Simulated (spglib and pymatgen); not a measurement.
# Sr4Br6O in P6₃mc

Space group P6₃mc (No. 186); a = b = 9.909 Å, c = 7.604 Å, α = β = 90.00°, γ = 120.00°

```tsv
atom	site	symmetry	x	y	z
Sr	6c	.m.	0.2006	0.4013	0.4979
Sr	2b	3m.	0.3333	0.6667	0.0848
Br	6c	.m.	0.5344	0.0688	0.2934
Br	6c	.m.	0.1386	0.2771	0.1128
O	2b	3m.	0.3333	0.6667	0.3980
```

**Question.** What layers does a cut along (100) meet, and what is the surface unit cell?

**Answer.** Surface mesh 7.604 Å × 9.909 Å, angle 90.0°, area 75.35 Å². The stacking repeats (up to a lateral shift) every 8.581 Å. Layers (atoms within 0.1 Å grouped), per mesh:

```tsv
layer	height (Å)	atoms	gap to next (Å)
1	0.00	Br	0.60
2	0.60	Br2	0.53
3	1.13	Sr2	0.66
4	1.79	Br	0.48
5	2.27	O Sr	0.58
6	2.85	Sr	0.55
7	3.40	Br2	0.59
8	4.00	Br2	0.55
9	4.55	Sr	0.58
10	5.13	O Sr	0.48
11	5.61	Br	0.66
12	6.27	Sr2	0.53
13	6.80	Br2	0.60
14	7.40	Br	1.18
```

The structure is the DFT-relaxed one (GGA, GGA+U or r2SCAN) of Materials Project entry mp-556049. Analysis: spglib and pymatgen, 0.01 Å.
